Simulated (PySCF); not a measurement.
H4Si2, SMILES [SiH2]=[SiH2].

Coordinates come from a TPSSh-D3(BJ)/def2-TZVP optimisation.

The numbers are results of TDDFT-PBE0/def2-TZVPD (PySCF), not measurements.

Vertical excitations.  State labels are in the subgroup C2h.

Task: Estimate the UV-visible absorptions. (An estimate is asked for; the answer gives what the named calculation found.)

Result: 
| state | symmetry | energy (eV) | λ (nm) | f | main pairs |
|---|---|---|---|---|---|
| S1 | Bu | 3.87 | 320 | 0.281 | HOMO→LUMO 99 % |
| S2 | Bg | 4.41 | 281 | 0.000 | HOMO→LUMO+1 100 % |
| S3 | Ag | 5.15 | 241 | 0.000 | HOMO→LUMO+2 99 % |
| S4 | Bu | 5.22 | 238 | 0.054 | HOMO→LUMO+3 96 % |
| S5 | Ag | 5.59 | 222 | 0.000 | HOMO−1→LUMO 99 % |
| S6 | Bu | 6.01 | 206 | 0.349 | HOMO→LUMO+4 95 % |
| S7 | Ag | 6.40 | 194 | 0.000 | HOMO→LUMO+5 93 % |
| S8 | Bg | 6.46 | 192 | 0.000 | HOMO−2→LUMO 99 % |
| S9 | Au | 6.49 | 191 | 0.139 | HOMO→LUMO+6 93 % |
| S10 | Ag | 6.96 | 178 | 0.000 | HOMO→LUMO+8 94 % |
| T1 | Bu | 1.60 | 776 | 0 | HOMO→LUMO 99 % |
| T2 | Bg | 3.88 | 319 | 0 | HOMO→LUMO+1 99 % |
| T3 | Ag | 4.41 | 281 | 0 | HOMO→LUMO+2 83 % |
| T4 | Bu | 5.04 | 246 | 0 | HOMO→LUMO+3 94 % |
Triplets are in the Tamm–Dancoff approximation, which puts them higher than full response would, so one can lie above its singlet here.
